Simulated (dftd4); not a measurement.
H4O4Zr, charge -1, doublet, geometry from GFN2-xTB (such geometries of metal compounds can be far from the true shape) (the multiplicity is a formal guess); D4 for blyp (dftd4 4.2.0).

Input for dftd4:
```
$ dftd4 mol.xyz --func blyp --charge -1 --json dftd4.json --noedisp

# file mol.xyz
9

Zr    -0.00000000     0.00000000     0.00000000
O      1.83847888     0.16138892    -0.69270005
H      2.16155691     0.97998391    -0.27283037
O      0.50617592     0.27569578     1.88511594
H      1.24883867    -0.34422648     2.00724769
O     -1.09156123     1.08410997    -1.23251126
H     -1.29839809     0.45934926    -1.95199739
O     -1.25309357    -1.52119466     0.04009537
H     -2.11199749    -1.09510669     0.21758008
```

Output, abridged:

```
                    ____  _____ _____     ____  _  _
      -------------|  _ \|  ___|_   _|---|  _ \| || |------------
     |             | | | | |_    | | ___ | | | | || |_           |
     |             | |_| |  _|   | ||___|| |_| |__   _|          |
     |             |____/|_|     |_|     |____/   |_|            |
     |             ===================================           |
     |            E. Caldeweyher, S. Ehlert & S. Grimme          |
     |          Mulliken Center for Theoretical Chemistry        |
     |                    University of Bonn                     |
      -----------------------------------------------------------

Rational (Becke-Johnson) damping: blyp-D4-ATM
---------------------
  s6         1.0000
  s8         2.3408
  s9         1.0000
  a1         0.4449
  a2         4.0933
 alp        16.0000
--------------------

Dispersion energy:      -1.5053533393910E-02 Eh

[Info] JSON dump of results written to 'dftd4.json'
```
